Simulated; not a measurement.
Convergence test for SnSe (P4/nmm, 4 atoms in the cell)

```
CELL_PARAMETERS angstrom
      4.20648     0.00000     0.00000
      0.00000     4.20648     0.00000
      0.00000     0.00000    10.78846
ATOMIC_POSITIONS crystal
  Sn 0.50000 0.00000 0.37223
  Sn 0.00000 0.50000 0.62777
  Se 0.50000 0.00000 0.61604
  Se 0.00000 0.50000 0.38396
```

Level of theory: PBE0 (plane waves, PAW).

The starting cell comes from a database of computed structures (which also holds hypothetical and non-ambient phases and stackings), without a prior relaxation at this level. Its lattice was rescaled by a random factor within 2.5 % of one. The program's pressure includes its estimate of the finite-basis (Pulay) stress.

Held fixed: basis.ecutwfc = 420 eV; hamiltonian.xc = pbe0; hamiltonian.pseudopotentials = {kind: paw}, with the files named one by one; scf.occupations.method = gaussian; scf.occupations.width = 0.01 eV.

ΔF is the free energy per atom less that of the last row (4 4 2).

The series runs over kpoints.mp_grid.grid = 1 1 1; 2 2 1; 3 3 1; 3 3 2; 4 4 2.

From which setting on does the gap on the mesh stay within 0.05 eV of the last one?

Only the last setting itself: the one before it still differs by 0.18 eV, so the series does not show convergence to this tolerance.

From which setting on does the largest force stay within 0.01 eV/Å of the last one?

Only the last setting itself: the one before it still differs by 0.40 eV/Å, so the series does not show convergence to this tolerance.

```csv
kpoints.mp_grid.grid,ΔF (meV/atom),pressure (GPa),largest force (eV/Å),gap on the mesh (eV),k-points,rough core time (s)
1 1 1,222.5,6.14,3.292,2.968,1,7
2 2 1,189.2,1.53,0.991,3.000,3,20
3 3 1,-6.6,1.72,0.723,2.568,3,30
3 3 2,-4.5,1.75,0.717,2.508,6,50
4 4 2,0.00,1.47,0.319,2.692,12,100
```

Gaps are taken between levels on the mesh.

Keys are those of the program.
